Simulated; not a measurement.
# HfGeO3 (built on the sites of a database entry of TiPbO3): following an unstable mode, part 2 of 3

Aim: this structure of HfGeO3 (built on the sites of a database entry of TiPbO3) is to be tested for unstable modes, and one is followed downhill.

DFT PBEsol, scalar-relativistic, plane waves, PAW.

So far, highest frequency on the path or at a solved wavevector (cm⁻¹): step 2 (response at finite wavevector) 900. Also lowest frequency on the path (cm⁻¹): step 2 -269.

The structure was built from a prototype and need not be the compound's stable phase.

## 5. Energy along the mode, all amplitudes (two of the runs are shown above)

An imaginary frequency means negative curvature, so the energy should fall and then rise again as anharmonic terms take over.

This step gave:

```
depth at the lowest point sampled  : 162.8 meV/atom
largest atomic shift at that point : 0.6 Å
```

Table of energy from the parent by largest atomic shift:

```
largest atomic shift (Å)  energy from the parent (meV/atom)
                   0.000                                  0
                   0.040                              -1.32
                   0.080                              -5.24
                   0.140                              -15.7
                   0.220                              -36.8
                   0.320                              -71.0
                   0.450                               -119
                   0.600                               -163
```

Displacement at unit largest shift by atom:

```
atom   x (Å)   y (Å)   z (Å)   size
 Hf1   0.000   0.000   0.000  0.000
 Hf2   0.000   0.000   0.000  0.000
 Ge3   0.000   0.000   0.000  0.000
 Ge4   0.000   0.000   0.000  0.000
  O5   0.000   0.000   0.707  0.707
  O6   0.000   0.000  -0.707  0.707
  O7   0.000   0.000   0.707  0.707
  O8   0.000   0.000  -0.707  0.707
  O9   0.707  -0.707   0.000  1.000
 O10  -0.707   0.707   0.000  1.000
```

The lowest of the steps tried is the last one, at 0.6 Å, 163 meV/atom below the parent; the bottom of the well need not coincide with a step.

## 6. Relaxing from the distorted cell

Starting from the lowest point found, all atoms and the cell are let go, so that strain and other modes of the same symmetry can join in.

input.yaml

```yaml
crystal:
  lattice:
    - [4.0652779879, 4.0652779879, 0.0]
    - [4.0652779879, 0.0, 4.0652779879]
    - [4.0652779879, 0.0, -4.0652779879]
  atoms:
    - { symbol: Hf, position: [0.5, 0.25, 0.75] }
    - { symbol: Hf, position: [0.5, 0.75, 0.25] }
    - { symbol: Ge, position: [0.0, 0.5, 0.5] }
    - { symbol: Ge, position: [0.0, 0.0, 0.0] }
    - { symbol: O, position: [0.5, 0.0521814338, 0.4478185662] }
    - { symbol: O, position: [0.5, 0.4478185662, 0.0521814338] }
    - { symbol: O, position: [0.0, 0.0521814338, 0.4478185662] }
    - { symbol: O, position: [0.0, 0.4478185662, 0.0521814338] }
    - { symbol: O, position: [0.3956371323, 0.6043628677, 0.6043628677] }
    - { symbol: O, position: [0.6043628677, -0.1043628677, -0.1043628677] }
kpoints:
  mp_grid: { grid: [6, 6, 6] }
hamiltonian:
  xc: pbesol
scf:
  occupations: { method: fixed }
output:
  forces: true
  stress: true
  eigenvalues: true
  write_density: true
  write_potential: true
  elf: true
  volumetric_format: npy
relax:
  adjacent_minimum: "off"
  f_tol: 0.002
  max_steps: 120
  cell: { stress_tol: 0.03 }
```

On the command line:

```sh
> dft run input.yaml --threads 4 --pin off --max-ram 7168MiB --backend cpu --events-out ev --progress --plain --runs-dir out
```

Numbers of over 12 decimals in the logs are rounded to 6 here.

The log of the run:

```text
[...]
Crystal: 10 atoms, lattice volume = 134.370 Å³
Basis set: ecut = 420 eV, 2685 PW (Γ), exchange–correlation on 80×80×80 points (8 copies of the dense FFT grid, shifted against one another)
Bands: 70, of which v1, the nominal top of the filled ones, is band 58 counted from 1 (57 counted from 0)
Symmetry: 8 space group operations
[...]
k-points: 46 of 216
[...]
SCF iter   1: F=—  HF=-43075.877901 eV  |F-HF|=—  |Δ(HF+E_count)|=         —  Δρ=1.63e-2  dr2=3.13e-1  ethr=1.77e-3  ⟨swp⟩=4.0  Hψ=9089  notcnv=0  defer=316
[...]
SCF iter   9: F=-43075.799496 eV  HF=-43075.799496 eV  |F-HF|=4.27e-8  |Δ(HF+E_count)|=   3.65e-8  Δρ=5.51e-6  dr2=4.76e-8  ethr=8.62e-11  ⟨swp⟩=11.5  Hψ=23276  notcnv=0
SCF 1 converged in 9 iterations: F = -43075.799496 eV  dr2 = 4.76e-8
[...]
relax step   1: F+E_penalty+E_count = -43075.79949578 eV  Δ(F+E_penalty+E_count) = +0.000e0 eV  max|allowed force component| = 3.615e-1 eV/Å  Δτ_max = 0.0000 Å  P = -7.977 GPa  Ω = 134.370 Å³  (9 SCF iters, dr2 threshold 1.00e-7 eV, accepted)
Crystal: 10 atoms, lattice volume = 124.441 Å³
Basis set: ecut = 420 eV, 2461 PW (Γ), exchange–correlation on 80×80×80 points (8 copies of the dense FFT grid, shifted against one another)
[...]
iter 1 solved again at ethr=1.30e-4 eV; its pass at ethr=3.10e-3 eV (dr2=1.50e-1 eV) is discarded
[...]
SCF iter   8: F=-43076.256862 eV  HF=-43076.256862 eV  |F-HF|=2.60e-7  |Δ(HF+E_count)|=   7.15e-8  Δρ=1.58e-5  dr2=3.62e-7  ethr=8.62e-10  ⟨swp⟩=15.4  Hψ=31836  notcnv=0
SCF 2 converged in 8 iterations: F = -43076.256862 eV  dr2 = 3.62e-7
[...]
relax step   2: F+E_penalty+E_count = -43076.25686157 eV  Δ(F+E_penalty+E_count) = -4.574e-1 eV  max|allowed force component| = 4.268e-1 eV/Å  Δτ_max = 0.1363 Å  P = +3.808 GPa  Ω = 124.441 Å³  energy of the carried Pulay correction = +4.002e-2 eV  (8 SCF iters, dr2 threshold 1.00e-6 eV, accepted)
Crystal: 10 atoms, lattice volume = 125.280 Å³
Basis set: ecut = 420 eV, 2457 PW (Γ), exchange–correlation on 80×80×80 points (8 copies of the dense FFT grid, shifted against one another)
[...]
SCF iter   6: F=-43076.309801 eV  HF=-43076.309801 eV  |F-HF|=2.40e-7  |Δ(HF+E_count)|=   3.28e-6  Δρ=3.00e-5  dr2=8.65e-7  ethr=8.62e-10  ⟨swp⟩=13.6  Hψ=29420  notcnv=0
SCF 3 converged in 6 iterations: F = -43076.309801 eV  dr2 = 8.65e-7
relax step   3: F+E_penalty+E_count = -43076.30980097 eV  Δ(F+E_penalty+E_count) = -5.294e-2 eV  max|allowed force component| = 2.117e-1 eV/Å  Δτ_max = 0.0484 Å  P = +1.633 GPa  Ω = 125.280 Å³  energy of the carried Pulay correction = +3.652e-2 eV  (6 SCF iters, dr2 threshold 1.00e-6 eV, accepted)
[... from here on, the SCF cycles and remarks between the steps are left out ...]
relax step   4: F+E_penalty+E_count = -43076.34107475 eV  Δ(F+E_penalty+E_count) = -3.127e-2 eV  max|allowed force component| = 1.769e-1 eV/Å  Δτ_max = 0.0485 Å  P = +0.211 GPa  Ω = 125.985 Å³  energy of the carried Pulay correction = +3.360e-2 eV  (7 SCF iters, dr2 threshold 1.00e-6 eV, accepted)
relax step   5: F+E_penalty+E_count = -43076.40700833 eV  Δ(F+E_penalty+E_count) = -6.593e-2 eV  max|allowed force component| = 4.244e-1 eV/Å  Δτ_max = 0.1254 Å  P = -0.883 GPa  Ω = 126.897 Å³  energy of the carried Pulay correction = +2.984e-2 eV  (8 SCF iters, dr2 threshold 1.00e-6 eV, accepted)
relax step   6: F+E_penalty+E_count = -43076.47251999 eV  Δ(F+E_penalty+E_count) = -6.551e-2 eV  max|allowed force component| = 4.674e-1 eV/Å  Δτ_max = 0.1951 Å  P = -0.391 GPa  Ω = 128.960 Å³  energy of the carried Pulay correction = +2.143e-2 eV  (8 SCF iters, dr2 threshold 1.00e-6 eV, accepted)
relax step   7: F+E_penalty+E_count = -43076.55806739 eV  Δ(F+E_penalty+E_count) = -8.555e-2 eV  max|allowed force component| = 2.070e-1 eV/Å  Δτ_max = 0.0651 Å  P = -2.594 GPa  Ω = 130.937 Å³  energy of the carried Pulay correction = +1.350e-2 eV  (7 SCF iters, dr2 threshold 1.00e-6 eV, accepted)
relax step   8: F+E_penalty+E_count = -43076.58178853 eV  Δ(F+E_penalty+E_count) = -2.372e-2 eV  max|allowed force component| = 3.786e-2 eV/Å  Δτ_max = 0.0347 Å  P = -0.682 GPa  Ω = 130.229 Å³  energy of the carried Pulay correction = +1.632e-2 eV  (6 SCF iters, dr2 threshold 1.00e-6 eV, accepted)
relax step   9: F+E_penalty+E_count = -43076.58540784 eV  Δ(F+E_penalty+E_count) = -3.619e-3 eV  max|allowed force component| = 1.911e-2 eV/Å  Δτ_max = 0.0135 Å  P = -0.040 GPa  Ω = 129.963 Å³  energy of the carried Pulay correction = +1.739e-2 eV  (6 SCF iters, dr2 threshold 1.00e-6 eV, accepted)
relax step  10: F+E_penalty+E_count = -43076.58630158 eV  Δ(F+E_penalty+E_count) = -8.937e-4 eV  max|allowed force component| = 2.399e-2 eV/Å  Δτ_max = 0.0077 Å  P = -0.039 GPa  Ω = 129.854 Å³  energy of the carried Pulay correction = +1.783e-2 eV  (5 SCF iters, dr2 threshold 6.62e-7 eV, accepted)
relax step  11: F+E_penalty+E_count = -43076.58688229 eV  Δ(F+E_penalty+E_count) = -5.807e-4 eV  max|allowed force component| = 4.730e-3 eV/Å  Δτ_max = 0.0041 Å  P = +0.042 GPa  Ω = 129.783 Å³  energy of the carried Pulay correction = +1.812e-2 eV  (5 SCF iters, dr2 threshold 1.08e-7 eV, accepted)
relax step  12: F+E_penalty+E_count = -43076.58678461 eV  Δ(F+E_penalty+E_count) = +9.768e-5 eV  max|allowed force component| = 1.279e-4 eV/Å  Δτ_max = 0.0008 Å  P = +0.001 GPa  Ω = 129.811 Å³  energy of the carried Pulay correction = +1.800e-2 eV  (4 SCF iters, dr2 threshold 1.73e-8 eV, accepted)
relax step  13: F+E_penalty+E_count = -43076.58262576 eV  Δ(F+E_penalty+E_count) = +4.159e-3 eV  max|allowed force component| = 9.654e-4 eV/Å  Δτ_max = 0.0000 Å  P = -0.096 GPa  Ω = 129.811 Å³  stress off target by 3.03e-1 GPa  SCF on the basis re-selected at this cell (its energy is not comparable with the rows above)  (9 SCF iters)
relax step  14: F+E_penalty+E_count = -43076.58365862 eV  Δ(F+E_penalty+E_count) = -1.033e-3 eV  max|allowed force component| = 7.365e-3 eV/Å  Δτ_max = 0.0018 Å  P = +0.037 GPa  Ω = 129.739 Å³  energy of the carried Pulay correction = +2.135e-4 eV  (6 SCF iters, dr2 threshold 2.30e-7 eV, accepted)
relax step  15: F+E_penalty+E_count = -43076.58356566 eV  Δ(F+E_penalty+E_count) = +9.296e-5 eV  max|allowed force component| = 1.971e-3 eV/Å  Δτ_max = 0.0013 Å  P = +0.012 GPa  Ω = 129.771 Å³  energy of the carried Pulay correction = +9.177e-5 eV  (6 SCF iters, dr2 threshold 1.46e-8 eV, accepted)
relax step  16: F+E_penalty+E_count = -43076.58368046 eV  Δ(F+E_penalty+E_count) = -1.148e-4 eV  max|allowed force component| = 1.984e-3 eV/Å  Δτ_max = 0.0000 Å  P = +0.012 GPa  Ω = 129.771 Å³  stress off target by 4.18e-2 GPa  SCF on the basis re-selected at this cell (its energy is not comparable with the rows above)  (5 SCF iters)
relax step  17: F+E_penalty+E_count = -43076.58359202 eV  Δ(F+E_penalty+E_count) = +8.844e-5 eV  max|allowed force component| = 1.053e-3 eV/Å  Δτ_max = 0.0004 Å  P = -0.007 GPa  Ω = 129.794 Å³  energy of the carried Pulay correction = -9.600e-5 eV  (5 SCF iters, dr2 threshold 4.37e-9 eV, accepted)
[...]
SCF iter   1: F=—  HF=-43076.583630 eV  |F-HF|=—  |Δ(HF+E_count)|=         —  Δρ=2.76e-6  dr2=4.07e-9  ethr=7.84e-8  ⟨swp⟩=3.2  Hψ=17530  notcnv=0  defer=457
eigensolver tolerance schedule: the retry pair's looser diagonalisation over-reported the residual by 22371.55 of it (diagonalisation noise at 1.30 of the residual, at the tolerance the schedule requests for it); recorded, not acted on — ethr = c·dr2/N_el stays at c = 1.0e-1
[...]
SCF iter   2: F=—  HF=-43076.583626 eV  |F-HF|=—  |Δ(HF+E_count)|=   3.95e-6  Δρ=1.28e-6  dr2=1.12e-9  ethr=3.51e-12  ⟨swp⟩=3.1  Hψ=8298  notcnv=0  defer=276
[...]
SCF iter   5: F=-43076.583626 eV  HF=-43076.583626 eV  |F-HF|=1.46e-11  |Δ(HF+E_count)|=  1.46e-11  Δρ=1.05e-7  dr2=1.06e-11  ethr=1.00e-12  ⟨swp⟩=5.5  Hψ=13933  notcnv=0
SCF 18 converged in 5 iterations: F = -43076.583626 eV  dr2 = 1.06e-11
relax step  18: F+E_penalty+E_count = -43076.58362574 eV  Δ(F+E_penalty+E_count) = -3.372e-5 eV  max|allowed force component| = 1.058e-3 eV/Å  Δτ_max = 0.0000 Å  P = -0.006 GPa  Ω = 129.794 Å³  stress off target by 9.55e-3 GPa  SCF on the basis re-selected at this cell (its energy is not comparable with the rows above)  (5 SCF iters)
[...]
SCF converged after 5 iterations
Free energy (F): -43076.583626 eV
[...]
Internal energy: -43076.583626 eV  (E = F + TS)
E sigma→0 (E₀):  -43076.583626 eV
Fermi energy:    11.056998 eV
[...]
--- Forces (eV/Å), atoms counted from 1 ---
  atom   1  Hf    -0.00000000    -0.00000000     0.00000000
  atom   2  Hf     0.00000000    -0.00000000     0.00000000
  atom   3  Ge    -0.00050736     0.00050736     0.00000000
  atom   4  Ge     0.00050736    -0.00050736     0.00000000
  atom   5  O      0.00000000     0.00000000     0.00004176
  atom   6  O      0.00000000    -0.00000000    -0.00004176
  atom   7  O      0.00000000     0.00000000     0.00004176
  atom   8  O      0.00000000    -0.00000000    -0.00004176
  atom   9  O     -0.00105817     0.00105817     0.00000000
  atom  10  O      0.00105817    -0.00105817     0.00000000
  max |Σ_I F_I| component: 4.34e-19 eV/Å
--- Stress (GPa, compression-positive) ---
       -0.004576      -0.000870       0.000000
       -0.000870      -0.004576       0.000000
        0.000000       0.000000      -0.009548
  P = ⅓ Tr σ = -0.0062 GPa (-0.062 kbar)
--- Band table (eV; the first three rows and the last of 46) ---
  k-point 0: bands = [... 54 lower, 9.9891, 10.1794, 10.2355, 10.6864, 13.8893, 14.9284, 14.9548, 16.3206, ... 8 higher]
  k-point 1: bands = [... 54 lower, 9.9084, 10.0200, 10.2719, 10.5999, 14.0182, 15.0980, 15.1596, 15.5215, ... 8 higher]
  k-point 2: bands = [... 54 lower, 9.6477, 9.8079, 9.9239, 10.6627, 13.9438, 14.3691, 15.4147, 15.6270, ... 8 higher]
  k-point 45: bands = [... 54 lower, 9.4895, 9.8938, 10.2805, 10.8164, 14.7498, 14.9072, 14.9877, 15.0281, ... 8 higher]
--- Relaxed structure (15 steps of the walk, 15 accepted, 3 SCFs on fresh bases) ---
  F+E_penalty+E_count = -43076.58362574 eV   max|allowed force component| = 1.058e-3 eV/Å   (the final SCF, on the basis selected at the relaxed cell)
  cell:  # Å, volume = 129.7939 Å³
    - [3.914311, 3.914311, 0.0]
    - [4.076012, -0.161701, 3.912348]
    - [4.076012, -0.161701, -3.912348]
  atoms:
    - { symbol: Hf, position: [0.5, 0.25, 0.75] }
    - { symbol: Hf, position: [0.5, 0.75, 0.25] }
    - { symbol: Ge, position: [0.081432, 0.418568, 0.418568] }
    - { symbol: Ge, position: [-0.081432, 0.081432, 0.081432] }
    - { symbol: O, position: [0.5, 0.072629, 0.427371] }
    - { symbol: O, position: [0.5, 0.427371, 0.072629] }
    - { symbol: O, position: [0.0, 0.072629, 0.427371] }
    - { symbol: O, position: [0.0, 0.427371, 0.072629] }
    - { symbol: O, position: [0.413597, 0.586403, 0.586403] }
    - { symbol: O, position: [0.586403, -0.086403, -0.086403] }
```

Run time: 2.7 min. Hardware: 4 threads of Arm Neoverse V1, shared host; peak memory 0.78 GiB.

Relaxation path:

```
step  energy less that of the first step (eV)  largest force component (eV/Å)  pressure (GPa)  volume (Å³)
   1                                   0.0000                          0.3615           -7.98       134.37
   2                                  -0.4574                          0.4268            3.81       124.44
   3                                  -0.5103                          0.2117            1.63       125.28
   4                                  -0.5416                          0.1769            0.21       125.99
   5                                  -0.6075                          0.4244           -0.88       126.90
   6                                  -0.6730                          0.4674           -0.39       128.96
   7                                  -0.7586                          0.2070           -2.59       130.94
   8                                  -0.7823                          0.0379           -0.68       130.23
   9                                  -0.7859                          0.0191           -0.04       129.96
  10                                  -0.7868                          0.0240           -0.04       129.85
  11                                  -0.7874                          0.0047            0.04       129.78
  12                                  -0.7873                          0.0001            0.00       129.81
 13*                                  -0.7831                          0.0010           -0.10       129.81
  14                                  -0.7842                          0.0074            0.04       129.74
  15                                  -0.7841                          0.0020            0.01       129.77
 16*                                  -0.7842                          0.0020            0.01       129.77
  17                                  -0.7841                          0.0011           -0.01       129.79
 18*                                  -0.7841                          0.0011           -0.01       129.79
```

Relaxation steps marked * repeat the geometry before them on a plane-wave basis chosen anew for their cell, so energy and pressure can jump there.

Forces are held to the 8 operations that the run works with; a distortion that breaks them can't arise in this run.

```
conventional cell, symmetrised  before  after  change
                         a (Å)   5.749  5.536  -3.7 %
                         b (Å)   8.131  7.825  -3.8 %
                         c (Å)   5.749  5.993  +4.2 %
              volume (Å³/atom)   13.44  12.98  -3.4 %
```

The atoms that moved most (Å, as changes of fractional coordinates times the final cell):

```
atom      dx      dy      dz  length
 Ge3  -0.345   0.345   0.000   0.488
 Ge4   0.345  -0.345   0.000   0.488
  O5   0.000   0.000   0.160   0.160
  O6   0.000   0.000  -0.160   0.160
  O7   0.000   0.000   0.160   0.160
  O8   0.000   0.000  -0.160   0.160
  O9  -0.076   0.076   0.000   0.108
 O10   0.076  -0.076   0.000   0.108
```

The relaxed structure:

```
Hf Ge O
1.0
     3.91431    3.91431    0.00000
     4.07601   -0.16170    3.91235
     4.07601   -0.16170   -3.91235
Hf Ge O
2 2 6
Direct
  0.50000 0.25000 0.75000
  0.50000 0.75000 0.25000
  0.08143 0.41857 0.41857
  0.91857 0.08143 0.08143
  0.50000 0.07263 0.42737
  0.50000 0.42737 0.07263
  0.00000 0.07263 0.42737
  0.00000 0.42737 0.07263
  0.41360 0.58640 0.58640
  0.58640 0.91360 0.91360
```

Numbers from this step:

* pressure: -0.006233 GPa
* gap on the k-mesh: 1.715 eV
* volume per atom: 12.98 Å³

(Continued in part 3 of 3.)

[Logs are printed without paths, hosts, clocks, repeated set-up lines and the standing remarks that a program may print on its own settings, such as how far it seeks lower states.]

[Hosts, paths, dates, database ids (printed as entryN), source tags and the programs' standing remarks are cut or masked in the printed files.]
